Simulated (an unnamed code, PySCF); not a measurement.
Bond stretch in SMILES O=CO. The C2–H5 bond (C2 also carries O, O; H5 carries nothing else) is varied alone, starting from the PBE0/def2-TZVP optimised geometry.

Methods: UKS-B3LYP/6-31G* = unrestricted B3LYP/6-31G*, spherical d (PySCF); MRCISD+Q = unnamed code with FIC MRCISD+Q on CASSCF(2,2)/cc-pVTZ, frozen core.

Energies relative to the lowest point of each curve near equilibrium, in kcal/mol:

```csv
R / Å,UKS-B3LYP/6-31G*
0.87,32.6
0.94,13.5
1.00,4.7
1.04,1.6
1.05,1.1
1.14,0.5
1.16,1.2
1.35,14.8
1.48,27.6
1.99,75.6
2.71,101.2
3.80,105.3
```

Estimate the MRCISD+Q values at these points.

0.87: 30.4; 0.94: 12.3; 1.00: 4.0; 1.04: 1.2; 1.05: 0.8; 1.14: 0.7; 1.16: 1.5; 1.35: 15.7; 1.48: 28.9; 1.99: 74.8; 2.71: 101.9; 3.80: 107.3 (kcal/mol).

The unrestricted determinant behind UKS-B3LYP/6-31G* is spin-contaminated at 2.21 to 3.80 Å (<S²> up to 1.0, against 0.00 for a pure singlet).
